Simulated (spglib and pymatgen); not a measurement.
Space group P-1 (No. 2); a = 6.987 Å, b = 7.299 Å, c = 11.020 Å, α = 103.82°, β = 108.00°, γ = 94.29°

| atom | site | symmetry | x | y | z |
|---|---|---|---|---|---|
| Ho | 2i | 1 | 0.3418 | 0.8879 | 0.2692 |
| Ho | 2i | 1 | 0.6189 | 0.3404 | 0.2326 |
| W | 2i | 1 | 0.2709 | 0.1858 | 0.8672 |
| W | 2i | 1 | 0.2308 | 0.4099 | 0.3737 |
| Br | 2i | 1 | 0.2633 | 0.0036 | 0.5194 |
| Br | 2i | 1 | 0.8088 | 0.2804 | 0.0182 |
| O | 2i | 1 | 0.3423 | 0.2705 | 0.0445 |
| O | 2i | 1 | 0.0027 | 0.8774 | 0.2053 |
| O | 2i | 1 | 0.6361 | 0.6365 | 0.2008 |
| O | 2i | 1 | 0.5992 | 0.0156 | 0.1834 |
| O | 2i | 1 | 0.0398 | 0.6535 | 0.6694 |
| O | 2i | 1 | 0.2760 | 0.5970 | 0.2999 |
| O | 2i | 1 | 0.3357 | 0.4978 | 0.5538 |
| O | 2i | 1 | 0.3450 | 0.2103 | 0.2965 |

Primitive lattice vectors (Å):
```
 6.9870   0.0000   0.0000
-0.5458   7.2788   0.0000
-3.4058  -2.8951  10.0727
```

Question: Compute the reciprocal basis b1, b2, b3 (a_i·b_j = 2π δ_ij).

Answer: rows in 1/Å:
```
0.8993  0.0674  0.3234
0.0000  0.8632  0.2481
0.0000  0.0000  0.6238
```

Zone volume 0.4842 Å⁻³.

Question: Reduce the Γ-centred 6×6×4 Monkhorst–Pack mesh by symmetry and time reversal: how many points are left?

Answer: 76 of 144.

The structure is the DFT-relaxed one (GGA, GGA+U or r2SCAN) of Materials Project entry mp-1192451. Analysis: spglib and pymatgen, 0.01 Å.
